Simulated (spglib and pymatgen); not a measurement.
## RbTi2(PO4)3 in R-3c

Space group R-3c, hexagonal axes (No. 167); a = b = 8.439 Å, c = 23.803 Å, α = β = 90.00°, γ = 120.00°

| atom | site | symmetry | x | y | z |
|---|---|---|---|---|---|
| Rb | 6b | -3. | 0.0000 | 0.0000 | 0.0000 |
| Ti | 12c | 3. | 0.0000 | 0.0000 | 0.1508 |
| P | 18e | .2 | 0.2798 | 0.2798 | 0.2500 |
| O | 36f | 1 | 0.1486 | 0.2109 | 0.1991 |
| O | 36f | 1 | 0.2008 | 0.0311 | 0.1014 |

### Question
How many optical modes are there at Γ, of which symmetry, and which show in IR and Raman spectra?

### Answer
Point group -3m, 36 atoms in the primitive cell, 108 modes. Γ = 8A1g + 9A2g + 17Eg + 9A1u + 10A2u + 19Eu. Acoustic: A2u + Eu. IR active: 9A2u + 18Eu. Raman active: 8A1g + 17Eg. Silent: 9A2g + 9A1u. (Labels as in phonopy's character tables, standard setting.)

Coordinates from mp-6125 of the Materials Project (computed, not measured). (spglib and pymatgen; tolerance 0.01 Å.)
